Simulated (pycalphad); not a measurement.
**Freezing of Mg-Zn alloys with rising Zn**

CALPHAD calculation (pycalphad, COST 507 light-alloy database (1999)), 1 atm. The database dates from 1999; later assessments differ in places, in temperatures and in the compounds included. Amounts are mole fractions of atoms.

Scheil-Gulliver runs (no diffusion in the solid, steps of 2 K) beside full equilibrium.

```
alloy              liquidus (K)  Scheil, half solid (K)  Scheil, 80 % solid (K)  Scheil, invariant end (K)  liquid left at that end  equilibrium solidus (K)
-----------------  ------------  ----------------------  ----------------------  -------------------------  -----------------------  -----------------------
Mg-4.13Zn (at.%)            890                     858                     758                        614                     0.11                      614
Mg-6.2Zn (at.%)             872                     822                     647                        614                     0.17                      614
Mg-8.27Zn (at.%)            854                     783    at the invariant end                        614                     0.24                      614
Mg-12.4Zn (at.%)            815                     695    at the invariant end                        614                     0.36                      614
Mg-16.54Zn (at.%)           773                     614    at the invariant end                        614                     0.48                      614
```
